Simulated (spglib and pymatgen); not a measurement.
Total pair distribution g(r) of the ideal crystal, all pairs weighted alike, broadened by a Gaussian of σ = 0.08 Å:

```json
[
 {"r (Å)": "2.0", "g(r)": "0.00"},
 {"r (Å)": "2.1", "g(r)": "0.01"},
 {"r (Å)": "2.2", "g(r)": "0.32"},
 {"r (Å)": "2.3", "g(r)": "3.38"},
 {"r (Å)": "2.4", "g(r)": "7.59"},
 {"r (Å)": "2.5", "g(r)": "3.59"},
 {"r (Å)": "2.6", "g(r)": "0.36"},
 {"r (Å)": "2.7", "g(r)": "0.01"},
 {"r (Å)": "2.8", "g(r)": "0.00"},
 {"r (Å)": "2.9", "g(r)": "0.04"},
 {"r (Å)": "3.0", "g(r)": "0.84"},
 {"r (Å)": "3.1", "g(r)": "4.70"},
 {"r (Å)": "3.2", "g(r)": "6.68"},
 {"r (Å)": "3.3", "g(r)": "2.16"},
 {"r (Å)": "3.4", "g(r)": "0.15"},
 {"r (Å)": "3.5", "g(r)": "0.00"},
 {"r (Å)": "3.6", "g(r)": "0.00"},
 {"r (Å)": "3.7", "g(r)": "0.06"},
 {"r (Å)": "3.8", "g(r)": "0.66"},
 {"r (Å)": "3.9", "g(r)": "2.46"},
 {"r (Å)": "4.0", "g(r)": "3.13"},
 {"r (Å)": "4.1", "g(r)": "1.08"},
 {"r (Å)": "4.2", "g(r)": "0.10"},
 {"r (Å)": "4.3", "g(r)": "0.42"},
 {"r (Å)": "4.4", "g(r)": "1.87"},
 {"r (Å)": "4.5", "g(r)": "1.78"},
 {"r (Å)": "4.6", "g(r)": "0.36"},
 {"r (Å)": "4.7", "g(r)": "0.02"},
 {"r (Å)": "4.8", "g(r)": "0.04"},
 {"r (Å)": "4.9", "g(r)": "0.50"},
 {"r (Å)": "5.0", "g(r)": "2.38"},
 {"r (Å)": "5.1", "g(r)": "3.91"},
 {"r (Å)": "5.2", "g(r)": "1.71"},
 {"r (Å)": "5.3", "g(r)": "0.23"},
 {"r (Å)": "5.4", "g(r)": "0.81"},
 {"r (Å)": "5.5", "g(r)": "2.14"},
 {"r (Å)": "5.6", "g(r)": "1.20"},
 {"r (Å)": "5.7", "g(r)": "0.19"},
 {"r (Å)": "5.8", "g(r)": "0.69"},
 {"r (Å)": "5.9", "g(r)": "2.28"},
 {"r (Å)": "6.0", "g(r)": "1.70"}
]
```

### Question
Pick the candidate that matches the pair distribution.
A) Mo2WS6, P-6m2 (No. 187), a = b = 3.1841 Å, c = 28.3623 Å, α = β = 90.00°, γ = 120.00°
B) W3(Se2S)2, P-6m2 (No. 187), a = b = 3.2750 Å, c = 30.2548 Å, α = β = 90.00°, γ = 120.00°
C) WSeS, P3m1 (No. 156), a = b = 3.2478 Å, c = 22.7734 Å, α = β = 90.00°, γ = 120.00°

### Answer
A, Mo2WS6, P-6m2 (No. 187), a = b = 3.1841 Å, c = 28.3623 Å, α = β = 90.00°, γ = 120.00°

Other candidates: W3(Se2S)2, DFT-relaxed, Materials Project mp-1025588; WSeS, DFT-relaxed, Materials Project mp-1023929.

The structure is the DFT-relaxed one (GGA, GGA+U or r2SCAN) of Materials Project entry mp-1025911. Analysis: spglib and pymatgen, 0.01 Å.
